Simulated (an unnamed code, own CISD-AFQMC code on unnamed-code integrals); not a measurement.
C2H2O, SMILES `C1=CO1` (charge 0, multiplicity 1).

Z-matrix (Å, degrees):
```
C
C 1 1.2595
H 1 1.0697 2 161.85
H 2 1.0697 1 161.85 3 0.00
O 1 1.4973 3 133.02 2 180.00
```
Charge 0, multiplicity 1.

Frozen-core energies in cc-pVTZ from the unnamed code at a geometry from B3LYP-D3(BJ)/def2-TZVP; the HF reference has <S^2> = 0.00 (restricted, and unstable towards unrestricted orbitals) and the T1 diagnostic is 0.013.

```tsv
level	energy (Ha)
HF	-151.64331
MP2	-152.19513
CCSD	-152.20423
```

### Question
Estimate the energies of CCSD(T), CCSDT, phaseless AFQMC, CISD trial (own CISD-AFQMC code on the unnamed code integrals; ±0.40 mHa) and CCSDT(Q), and give each level's difference from CCSDT(Q).

### Answer

```csv
level,energy (Ha),difference from CCSDT(Q) (mHa)
MP2,-152.19513,38.67
CCSD,-152.20423,29.57
CCSD(T),-152.23192,1.88
CCSDT,-152.23174,2.06
"phaseless AFQMC, CISD trial (own CISD-AFQMC code on the unnamed code integrals; ±0.40 mHa)",-152.23371,0.09
CCSDT(Q),-152.23380,0.00
```
